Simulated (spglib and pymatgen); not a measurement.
Space group P6₃/mcm (No. 193); a = b = 8.2595 Å, c = 6.5609 Å, α = β = 90.00°, γ = 120.00°

```tsv
atom	site	symmetry	x	y	z
Ca	4d	3.2	0.3333	0.6667	0.0000
Ca	6g	m2m	0.2491	0.2491	0.2500
H	2b	-3.m	0.0000	0.0000	0.0000
P	6g	m2m	0.6095	0.6095	0.2500
```

All P atoms are moved by 0.15 Å along [100], the rest is kept.

Task: What space group results, and how do the sites split?

Result: Orthorhombic, point group mm2 (order 4, from 24), Pearson symbol oS36. Sites in one of the equivalent settings:

Space group Amm2 (No. 38); a = 6.5609 Å, b = 14.3059 Å, c = 8.2595 Å, α = 90.00°, β = 90.00°, γ = 90.00°

| atom | site | symmetry | x | y | z |
|---|---|---|---|---|---|
| Ca | 8f | 1 | 0.2500 | 0.3333 | 0.0000 |
| Ca | 4d | m.. | 0.0000 | 0.3754 | 0.3754 |
| Ca | 4e | m.. | 0.5000 | 0.1246 | 0.1246 |
| Ca | 2a | mm2 | 0.0000 | 0.0000 | 0.2491 |
| Ca | 2b | mm2 | 0.5000 | 0.5000 | 0.2509 |
| H | 4c | .m. | 0.2500 | 0.0000 | 0.0000 |
| P | 4d | m.. | 0.0000 | 0.1953 | 0.2134 |
| P | 4e | m.. | 0.5000 | 0.3047 | 0.3229 |
| P | 2a | mm2 | 0.0000 | 0.0000 | 0.6276 |
| P | 2b | mm2 | 0.5000 | 0.5000 | 0.9087 |

Structure: Materials Project mp-1105373, relaxed with DFT. Worked out with spglib and pymatgen to 0.01 Å.
